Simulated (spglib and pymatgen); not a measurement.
Na$_{2}$Gd$_{2}$Ti$_{3}$O$_{10}$: a form to analyse

```cif
data_Gd4Na4O20Ti6
_chemical_formula_sum 'Na4 Gd4 Ti6 O20'
_space_group_name_H-M_alt 'I4/mmm'
_space_group_IT_number 139
_space_group_name_Hall '-I 4 2'
_cell_length_a 3.83157
_cell_length_b 3.83157
_cell_length_c 28.61500
_cell_angle_alpha 90.000
_cell_angle_beta 90.000
_cell_angle_gamma 90.000
loop_
_atom_site_label
_atom_site_type_symbol
_atom_site_symmetry_multiplicity
_atom_site_Wyckoff_symbol
_atom_site_fract_x
_atom_site_fract_y
_atom_site_fract_z
_atom_site_occupancy
Na1 Na 4 e 0.00000 0.00000 0.28790 1
Gd1 Gd 4 e 0.00000 0.00000 0.42420 1
Ti1 Ti 4 e 0.00000 0.00000 0.14600 1
Ti2 Ti 2 a 0.00000 0.00000 0.00000 1
O1 O 8 g 0.00000 0.50000 0.13070 1
O2 O 4 e 0.00000 0.00000 0.20770 1
O3 O 4 c 0.00000 0.50000 0.00000 1
O4 O 4 e 0.00000 0.00000 0.06760 1
```

Q: Treat the ions as point charges Na +1, Gd +3, Ti +4, O -2: what are the Madelung potentials and the lattice sum per formula unit?

A: Ewald energy -604.26 eV per Na2Gd2Ti3O10 (-58302 kJ/mol). Potentials: Na (4e) -18.44 V, Gd (4e) -24.49 V, Ti (4e) -46.08 V, Ti (2a) -40.44 V, O (8g) 25.04 V, O (4e at 0.000, 0.000, 0.208) 16.13 V, O (4c) 30.44 V, O (4e at 0.000, 0.000, 0.068) 26.94 V (zero of potential: the cell average). This is the point-charge term alone, without repulsion, polarisation or covalency.

Structure: Materials Project mp-20763, relaxed with DFT. (spglib and pymatgen; tolerance 0.01 Å.)
